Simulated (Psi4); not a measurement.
ethyl acetate (C$_{4}$H$_{8}$O$_{2}$), singlet, geometry from GFN2-xTB, with bond 7-1 at 1.6 times its length; PBE0/3-21G (Psi4).

Input for Psi4:
```
memory 2 GB

molecule {
0 1
  C     2.15141678   -0.65506723   -0.06480777
  C     1.35685148    0.62716029   -0.26658127
  O     0.02889544    0.35421882   -0.71735808
  C    -0.88226257    0.04545836    0.21217527
  C    -2.21334633   -0.25876379   -0.42439659
  O    -0.65687015    0.01512663    1.39260035
  H     1.42895534   -1.60715045    1.19921701
  H     2.16632352   -1.23748223   -0.98299917
  H     3.17123861   -0.41088774    0.21820892
  H     1.30280230    1.18978452    0.67126083
  H     1.79999291    1.24691162   -1.04878491
  H    -3.01450680    0.02907698    0.24983640
  H    -2.27598222   -1.33164331   -0.59766200
  H    -2.30190509    0.25686981   -1.37534366
}

set basis 3-21g
set guess gwh

energy('pbe0')
print_variables()
```

Output, abridged:

```
   => Loading Basis Set <=

    Name: 3-21G
    Role: ORBITAL
    Keyword: BASIS

         ---------------------------------------------------------
                                   SCF
               by Justin Turney, Rob Parrish, Andy Simmonett
                          and Daniel G. A. Smith
                              RKS Reference
         ---------------------------------------------------------

  ==> Geometry <==

    Molecular point group: c1
    Full point group: C1

    Geometry (in Angstrom), charge = 0, multiplicity = 1:

       Center              X                  Y                   Z               Mass
    ------------   -----------------  -----------------  -----------------  -----------------
         C            2.183190508840    -0.667945804379    -0.094310794293    12.000000000000
         C            1.388625208840     0.614281715621    -0.296084294293    12.000000000000
         O            0.060669168840     0.341340245621    -0.746861104293    15.994914619570
         C           -0.850488841160     0.032579785621     0.182672245707    12.000000000000
         C           -2.181572601160    -0.271642364379    -0.453899614293    12.000000000000
         O           -0.625096421160     0.002248055621     1.363097325707    15.994914619570
         H            1.460729068840    -1.620029024379     1.169713985707     1.007825032230
         H            2.198097248840    -1.250360804379    -1.012502194293     1.007825032230
         H            3.203012338840    -0.423766314379     0.188705895707     1.007825032230
         H            1.334576028840     1.176905945621     0.641757805707     1.007825032230
         H            1.831766638840     1.234033045621    -1.078287934293     1.007825032230
         H           -2.982733071160     0.016198405621     0.220333375707     1.007825032230
         H           -2.244208491160    -1.344521884379    -0.627165024293     1.007825032230
         H           -2.270131361160     0.243991235621    -1.404846684293     1.007825032230

  Running in c1 symmetry.

  Rotational constants: A =      0.23923  B =      0.07812  C =      0.06905 [cm^-1]
  Rotational constants: A =   7171.84173  B =   2341.94448  C =   2069.92776 [MHz]
  Nuclear repulsion =  246.278293856430054

  Charge       = 0
  Multiplicity = 1
  Electrons    = 48
  Nalpha       = 24
  Nbeta        = 24

  ==> Algorithm <==

  SCF Algorithm Type is DF.
  DIIS enabled.
  MOM disabled.
  Fractional occupation disabled.
  Guess Type is GWH.
  Energy threshold   = 1.00e-06
  Density threshold  = 1.00e-06
  Integral threshold = 1.00e-12

  ==> Primary Basis <==

  Basis Set: 3-21G
    Blend: 3-21G
    Number of shells: 46
    Number of basis functions: 70
    Number of Cartesian functions: 70
    Spherical Harmonics?: false
    Max angular momentum: 1

  ==> DFT Potential <==

   => LibXC <=

    Version 7.1.2
    S. Lehtola, C. Steigemann, M. J. T. Oliveira, and M. A. L. Marques,  SoftwareX 7, 1–5 (2018) (10.1016/j.softx.2017.11.002)

   => Composite Functional: PBE0 <=

    PBE0 Hyb-GGA Exchange-Correlation Functional

    C. Adamo and V. Barone,  J. Chem. Phys. 110, 6158 (1999) (10.1063/1.478522)
    M. Ernzerhof and G. E. Scuseria,  J. Chem. Phys. 110, 5029 (1999) (10.1063/1.478401)

    Deriv               =              1
    GGA                 =           TRUE
    Meta                =          FALSE

    Exchange Hybrid     =           TRUE
    MP2 Hybrid          =          FALSE

   => Exchange Functionals <=

    0.7500   Perdew, Burke & Ernzerhof

   => Exact (HF) Exchange <=

    0.2500               HF

   => Correlation Functionals <=

    1.0000   Perdew, Burke & Ernzerhof

   => LibXC Density Thresholds  <==

    XC_HYB_GGA_XC_PBEH:  1.00E-15

   => Molecular Quadrature <=

    Radial Scheme          =       TREUTLER
    Pruning Scheme         =           NONE
    Nuclear Scheme         =       TREUTLER

    Blocking Scheme        =         OCTREE
[...]

  Basis Set: (3-21G AUX)
    Blend: DEF2-UNIVERSAL-JKFIT
    Number of shells: 198
    Number of basis functions: 702
    Number of Cartesian functions: 702
    Spherical Harmonics?: false
    Max angular momentum: 4

  Minimum eigenvalue in the overlap matrix is 1.2986850327E-02.
  Reciprocal condition number of the overlap matrix is 3.0653150306E-03.
    Using symmetric orthogonalization.

  ==> Pre-Iterations <==

  SCF Guess: Generalized Wolfsberg-Helmholtz applied to core Hamiltonian.

   -------------------------------------------------------
    Irrep   Nso     Nmo     Nalpha   Nbeta   Ndocc  Nsocc
   -------------------------------------------------------
     A         70      70      24      24      24       0
   -------------------------------------------------------
    Total      70      70      24      24      24       0
   -------------------------------------------------------

  ==> Iterations <==

                           Total Energy        Delta E     RMS |[F,P]|

   @DF-RKS iter   1:  -299.52583320227518   -2.99526e+02   5.76666e-02 DIIS/ADIIS
   @DF-RKS iter   2:  -268.28958061247300    3.12363e+01   7.58149e-02 DIIS/ADIIS
   @DF-RKS iter   3:  -305.08798682890313   -3.67984e+01   1.29646e-02 DIIS/ADIIS
   @DF-RKS iter   4:  -305.03132702185485    5.66598e-02   1.42242e-02 DIIS/ADIIS
   @DF-RKS iter   5:  -305.53961564950930   -5.08289e-01   3.73286e-03 DIIS/ADIIS
   @DF-RKS iter   6:  -305.55687960348803   -1.72640e-02   2.25098e-03 DIIS/ADIIS
   @DF-RKS iter   7:  -305.56617304556778   -9.29344e-03   3.38559e-04 DIIS/ADIIS
   @DF-RKS iter   8:  -305.56642551145751   -2.52466e-04   9.74209e-05 DIIS
   @DF-RKS iter   9:  -305.56644622811024   -2.07167e-05   2.33557e-05 DIIS
   @DF-RKS iter  10:  -305.56644765612020   -1.42801e-06   4.99352e-06 DIIS
   @DF-RKS iter  11:  -305.56644770924709   -5.31269e-08   2.36134e-06 DIIS
   @DF-RKS iter  12:  -305.56644772314058   -1.38935e-08   4.46800e-07 DIIS
  Energy and wave function converged.

  ==> Post-Iterations <==

   Electrons on quadrature grid:
      Ntotal   =   47.9999379620 ; deviation = -6.204e-05

    Orbital Energies [Eh]
    ---------------------

    Doubly Occupied:

[...]
    Virtual:

[...]
      70A      3.307009

    Final Occupation by Irrep:
              A
    DOCC [    24 ]
    NA   [    24 ]
    NB   [    24 ]

  @DF-RKS Final Energy:  -305.56644772314058

   => Energetics <=

    Nuclear Repulsion Energy =            246.2782938564300537
    One-Electron Energy =                -903.3798794884673953
    Two-Electron Energy =                 382.8669230095493390
    DFT Exchange-Correlation Energy =     -31.3317851006525920
    Empirical Dispersion Energy =           0.0000000000000000
    VV10 Nonlocal Energy =                  0.0000000000000000
    Total Energy =                       -305.5664477231405840

Computation Completed

Properties will be evaluated at   0.000000,   0.000000,   0.000000 [a0]

Properties computed using the SCF density matrix

 Multipole Moments:

 ------------------------------------------------------------------------------------
     Multipole            Electronic (a.u.)      Nuclear  (a.u.)        Total (a.u.)
 ------------------------------------------------------------------------------------

 L = 1.  Multiply by 2.5417464519 to convert [e a0] to [Debye]
 Dipole X            :         -2.1443856            2.3701248            0.2257392
 Dipole Y            :          1.9567882           -1.8428666            0.1139216
 Dipole Z            :          1.0611271           -1.7803785           -0.7192515
 Magnitude           :                                                    0.7624034

 ------------------------------------------------------------------------------------

  Variable Map:
  ----------------------------------------------------------------------------
[...]
  Array Variable Map:
  ----------------------------------------------------------------------------
[...]
[...]
```
